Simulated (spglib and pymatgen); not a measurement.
# TbSiPt in Pnma

Space group Pnma (No. 62); a = 7.0338 Å, b = 4.2914 Å, c = 7.4357 Å, α = β = γ = 90.00°

```csv
atom,site,symmetry,x,y,z
Tb,4c,.m.,0.0038,0.7500,0.2011
Si,4c,.m.,0.3142,0.2500,0.0866
Pt,4c,.m.,0.1998,0.2500,0.4151
```

Question: List all atoms of the conventional cell.

Answer: 12 atoms, in fractional coordinates:

| atom | x | y | z |
|---|---|---|---|
| Tb | 0.0038 | 0.7500 | 0.2011 |
| Tb | 0.4962 | 0.2500 | 0.7011 |
| Tb | 0.5038 | 0.7500 | 0.2989 |
| Tb | 0.9962 | 0.2500 | 0.7989 |
| Si | 0.1858 | 0.7500 | 0.5866 |
| Si | 0.3142 | 0.2500 | 0.0866 |
| Si | 0.6858 | 0.7500 | 0.9134 |
| Si | 0.8142 | 0.2500 | 0.4134 |
| Pt | 0.1998 | 0.2500 | 0.4151 |
| Pt | 0.3002 | 0.7500 | 0.9151 |
| Pt | 0.6998 | 0.2500 | 0.0849 |
| Pt | 0.8002 | 0.7500 | 0.5849 |

Structure: Materials Project mp-7124, relaxed with DFT. Worked out with spglib and pymatgen to 0.01 Å.
